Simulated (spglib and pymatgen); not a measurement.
## CaMg: a form to analyse

This cell was written in a non-standard basis with a shifted origin.

```
CaMg
1.0
    4.10048     2.94700     2.44168
    2.66537    -2.63675    -1.29369
   -0.28413     5.59945     0.16126
Ca Mg
1 1
Cartesian
  3.84070  -0.45523  -0.35695
  4.55826   2.33664   1.51073
```

Question: Find the space group, the conventional cell and the occupied Wyckoff positions.

Answer: Cubic, point group m-3m, Pearson symbol cP2, CsCl type structure; the primitive cell holds 2 atoms. Sites, in one of the equivalent choices of origin:

Space group Pm-3m (No. 221); a = b = c = 3.966 Å, α = β = γ = 90.00°

| atom | site | symmetry | x | y | z |
|---|---|---|---|---|---|
| Ca | 1a | m-3m | 0.0000 | 0.0000 | 0.0000 |
| Mg | 1b | m-3m | 0.5000 | 0.5000 | 0.5000 |

Structure: Materials Project mp-1039148, relaxed with DFT. By spglib and pymatgen, symprec 0.01 Å.
